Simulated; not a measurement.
**Unnamed-code run on Ba2CdReO6 (Fm-3m, 10 atoms in the cell): self-consistent single point**

Method: LDA (PW92), default PAW files made with PBE (plane waves; the unnamed code).

Input:

Input for the unnamed code:
```yaml
crystal:
  lattice:
    - [0.000000, 4.228560, 4.228560]
    - [4.228560, 0.000000, 4.228560]
    - [4.228560, 4.228560, 0.000000]
  atoms:
    - { symbol: Ba, position_ang: [6.342840, 6.342840, 6.342840] }
    - { symbol: Ba, position_ang: [2.114280, 2.114280, 2.114280] }
    - { symbol: Cd, position_ang: [0.000000, 0.000000, 0.000000] }
    - { symbol: Re, position_ang: [4.228560, 4.228560, 4.228560], spin: 1.0 }
    - { symbol: O, position_ang: [4.228560, 4.228560, 2.287566] }
    - { symbol: O, position_ang: [4.228560, 4.228560, 6.169554] }
    - { symbol: O, position_ang: [2.287566, 4.228560, 4.228560] }
    - { symbol: O, position_ang: [6.169554, 4.228560, 4.228560] }
    - { symbol: O, position_ang: [4.228560, 2.287566, 4.228560] }
    - { symbol: O, position_ang: [4.228560, 6.169554, 4.228560] }
basis:
  ecutwfc: 30.9 Ry
kpoints:
  mp_grid: { grid: [5, 5, 5] }
hamiltonian:
  xc: lda
  pseudopotentials: { kind: paw }
magnetization:
  spin_polarized: true
scf:
  occupations: { method: cold, width: 0.0037 Ry }
output:
  forces: true
  eigenvalues: true
  stress: true
```

Output, abridged:

```
WARN dft: RAYON_NUM_THREADS=1 ignored (pool sized by the plan → 1); use --threads N
Pseudopotentials: kind: paw
Pseudopotential: Ba, paw, valence charge 10
Pseudopotential: Cd, paw, valence charge 20
Pseudopotential: Re, paw, valence charge 15
Pseudopotential: O, paw, valence charge 6
Crystal: 10 atoms, lattice volume = 151.219 Å³
Basis set: ecut = 420.4159175005146 eV, 2891 PW (Γ)
Bands: 56, of which v1, the nominal top of the filled ones, is band 46 counted from 1 (45 counted from 0)
Symmetry: 48 space group operations
Space group: Fm-3m (ITA 225), of the structure as read, at distance tolerance 5.3e-5 Å
Magnetic group: BNS 225.116 (UNI 1618), of the structure as read, at distance tolerance 5.3e-5 Å
k-points: 10 of 125
PAW frozen core: Ba, regenerated for the run's functional, and the local potential with it
PAW frozen core: Cd, regenerated for the run's functional, and the local potential with it
PAW frozen core: Re, regenerated for the run's functional, and the local potential with it
PAW frozen core: O, regenerated for the run's functional, and the local potential with it
Initial density: superposition of atomic densities (chi_scale 0.1, normalization cell, long waves kept (reshape's long-wave potential 0.01 eV rms))
Starting moments: Σ|m| = 1 μB on 1 of 10 sites
Initial wavefunctions: pseudopotential atomic-orbital guess
Eigensolver: davidson
Functional: x = slater, c = lda
SCF iter   1: F=—  HF=-33625.905146 eV  |F-HF|=—  |Δ(HF+E_count)|=         —  Δρ=4.29e-2 (↑4.29e-2 ↓3.77e-2)  dr2=1.42e1  dr2_m=6.09e-2  M=0.600 μB ∫|m|=0.629 μB  β_m=0.30  ethr=3.10e-3  ⟨swp⟩=10.6  Hψ=5681  notcnv=0  defer=1
Mixer restart at iter 1: flushing history
all-band conjugate gradients solve this SCF's bands
preconditioner: auto → Resta (q_TF=auto, 2.507 Å⁻¹)
spin=Collinear: Resta preconditioning applied to the charge; magnetization (m = ρ↑ − ρ↓) channel mixes plain (no charge-response kernel on spin).
SCF iter   2: F=—  HF=-33623.862328 eV  |F-HF|=—  |Δ(HF+E_count)|=    2.04e0  Δρ=2.24e-2 (↑2.24e-2 ↓1.99e-2)  dr2=4.84e0  dr2_m=1.87e-2  M=0.715 μB ∫|m|=0.735 μB  β_m=0.47  ethr=3.10e-3  ⟨swp⟩=3.5  Hψ=2125  notcnv=0  defer=58
   [... lines left out ...]
SCF iter  10: F=—  HF=-33622.608655 eV  |F-HF|=—  |Δ(HF+E_count)|=   2.56e-7  S|Δr|=    0.00e0  Δρ=1.25e-5 (↑1.21e-5 ↓1.25e-5)  dr2=1.16e-7  dr2_m=1.70e-7  M=0.854 μB ∫|m|=0.867 μB  β_m=0.98  ethr=1.10e-10  ⟨swp⟩=19.9  Hψ=6873  notcnv=0
SCF iter  11: F=—  HF=-33622.608655 eV  |F-HF|=—  |Δ(HF+E_count)|=   2.35e-7  S|Δr|=    0.00e0  Δρ=6.54e-6 (↑5.43e-6 ↓6.54e-6)  dr2=1.79e-7  dr2_m=1.45e-8  M=0.855 μB ∫|m|=0.868 μB  β_m=0.86  ethr=1.10e-10  ⟨swp⟩=4.7  Hψ=4237  notcnv=0
SCF iter  12: F=—  HF=-33622.608655 eV  |F-HF|=—  |Δ(HF+E_count)|=   1.72e-8  S|Δr|=    0.00e0  Δρ=2.30e-6 (↑2.22e-6 ↓2.30e-6)  dr2=2.54e-8  dr2_m=1.75e-9  M=0.855 μB ∫|m|=0.869 μB  β_m=0.87  ethr=1.10e-10  ⟨swp⟩=2.5  Hψ=3847  notcnv=0
SCF iter  13: F=-33622.608655 eV  HF=-33622.608655 eV  |F-HF|=5.02e-10  |Δ(HF+E_count)|=   2.22e-9  S|Δr|=    0.00e0  Δρ=6.26e-7 (↑5.03e-7 ↓6.26e-7)  dr2=1.04e-9  dr2_m=1.66e-10  M=0.855 μB ∫|m|=0.869 μB  ethr=2.79e-11  ⟨swp⟩=3.0  Hψ=2849  notcnv=0
SCF 1 converged in 13 iterations: F = -33622.608655 eV  dr2 = 1.04e-9
Stability not checked (fill_not_monotonic)
SCF converged after 13 iterations
Magnetization: 0.8552 μB (45.9276 up, 45.0724 down)
Absolute magnetization: 0.8702 μB (∫|ρ↑−ρ↓|, with the PAW one-centre terms)
Spin contamination: 0.0019 ħ² per cell (⟨S²⟩ above its minimum at these occupations)
Per-site moments (μB) at R_I (Å): [(0.008754050736201861, 1.2354624890245456), (0.008754050736202019, 1.2354624890245456), (0.003976079414744334, 0.9436209750000001), (0.35231718496940917, 0.800660025), (0.022280700454304234, 0.800660025), [...]
Free energy (F): -33622.608655 eV
Harris-Foulkes:  -33622.608655 eV  (|F-HF|=5.02e-10)
Internal energy: -33622.607931 eV  (E = F + TS)
E sigma→0 (E₀):  -33622.608414 eV
Entropy (-TS):   -0.000724 eV (-0.072 meV/atom)
Fermi energy:    11.555472 eV
--- Per-component energies (eV) ---
  E_band       = -701.798542
  E_kinetic    = 2415.684586
  E_local      = -7841.415660  (includes V_loc(G=0)·N_el)
  E_nonlocal   = 513.332584
  E_hartree    = 3275.215896
  E_xc         = -1342.057570
  E_vxc        = -1353.033505  (∫ρ·V_xc dr)
  E_paw        = -23345.760623  (= ΣΔE_a)
  E_vpaw       = -986.812691  (= ΣTr[D̂ρ^β])
  E_aug_tail   = 0.014709  (compensation charges beyond the density's cutoff)
  E_ewald      = -7299.854059
  E_core_change = 2.232205  (= ΣΔE_core)
  E_smearing   = -0.000724  (= −TS)
  E_closure    = -0.000000  (closes the sum)
  Σ components = -33622.608655   (vs F -33622.608655, Δ=0.00e0)
--- Forces (eV/Å), atoms counted from 1 ---
  atom   1  Ba     0.00000000     0.00000000    -0.00000000
  atom   2  Ba     0.00000000     0.00000000    -0.00000000
  atom   3  Cd    -0.00000000     0.00000000    -0.00000000
  atom   4  Re     0.00000000    -0.00000000    -0.00000000
  atom   5  O     -0.00000000     0.00000000     0.54912659
  atom   6  O      0.00000000    -0.00000000    -0.54912659
   [... lines left out ...]
--- Stress (GPa, compression-positive) ---
      -11.974351       0.000000      -0.000000
        0.000000     -11.974351       0.000000
        0.000000       0.000000     -11.974351
  P = ⅓ Tr σ = -11.9744 GPa (-119.744 kbar)
  The stress holds the Pulay correction. Without it, at fixed plane waves, as pw.x and ABINIT print it: P = -12.6376 GPa
--- Band table (eV; the first three rows and the last of 20) ---
  k-point 0 ↑: bands = ["-90.5112", "-71.4171", "-51.6888", "-51.6888", "-51.6888", "-33.2593", "-33.2593", "-33.2593", "-16.0993", "-15.9797", "-7.7509", "-7.0344", "-7.0344", "-6.5250", "-6.5250", "-6.5250", "-1.6451", "-1.6451", "-1.6451", [...]
  k-point 1 ↑: bands = ["-90.5112", "-71.4171", "-51.6888", "-51.6888", "-51.6888", "-33.2594", "-33.2593", "-33.2593", "-16.0854", "-15.9892", "-7.7453", "-7.0434", "-7.0434", "-6.6345", "-6.5316", "-6.5316", "-1.5647", "-1.5647", "-1.4473", [...]
  k-point 2 ↑: bands = ["-90.5112", "-71.4171", "-51.6888", "-51.6888", "-51.6888", "-33.2594", "-33.2594", "-33.2594", "-16.0520", "-16.0155", "-7.7272", "-7.0579", "-7.0579", "-6.8129", "-6.5421", "-6.5421", "-1.3933", "-1.3933", "-1.2372", [...]
  k-point 9 ↓: bands = ["-90.5075", "-71.1251", "-51.6852", "-51.6852", "-51.6852", "-32.9073", "-32.9073", "-32.9072", "-16.0340", "-16.0150", "-7.7125", "-7.1784", "-6.9896", "-6.6116", "-6.5423", "-6.5074", "-1.2430", "-1.2072", "-1.1742", [...]
```

The run converged in 13 iterations.

The starting cell comes from a database of computed structures (which also holds hypothetical and non-ambient phases and stackings), without a prior relaxation at this level. Spin-orbit coupling is off. With one magnetic atom in the cell only a parallel order is possible. With a pressure of about -12 GPa the cell is away from its equilibrium volume at this level. The unnamed code's pressure includes its estimate of the finite-basis (Pulay) stress. Without the estimate this run gives -12.64 GPa.
